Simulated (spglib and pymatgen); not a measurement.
Simulated powder pattern, Fe Kα, λ = 1.93735 Å (kinematic, ideal powder, no thermal factors, no anomalous dispersion; the 14 strongest lines at most, above 1 %, up to 2θ = 90°):

```csv
2θ (°),I/Imax (%)
25.85,42
31.40,100
37.58,60
38.10,62
39.29,42
41.11,34
49.75,75
50.18,74
51.14,50
52.87,23
65.54,24
66.02,26
72.12,22
74.93,30
```

Q: Pick the candidate that matches the pattern.
A) Yb2AlB6, Pbam (No. 55), a = 9.3464 Å, b = 11.5251 Å, c = 3.5795 Å, α = β = γ = 90.00°
B) Yb4NiB13, P4/mnc (No. 128), a = b = 7.3670 Å, c = 6.7534 Å, α = β = γ = 90.00°
C) Ta3AlB8, P6/mmm (No. 191), a = b = 3.0482 Å, c = 13.4518 Å, α = β = 90.00°, γ = 120.00°
D) LuAlB14, Imma (No. 74), a = 5.9044 Å, b = 10.4335 Å, c = 8.1956 Å, α = β = γ = 90.00°

A: A, Yb2AlB6, Pbam (No. 55), a = 9.3464 Å, b = 11.5251 Å, c = 3.5795 Å, α = β = γ = 90.00°

Other candidates: Yb4NiB13, DFT-relaxed, Materials Project mp-1202708; LuAlB14, DFT-relaxed, Materials Project mp-1197767; Ta3AlB8, DFT-relaxed, Materials Project mp-1217997.

Coordinates from mp-21102 of the Materials Project (computed, not measured). Analysis: spglib and pymatgen, 0.01 Å.
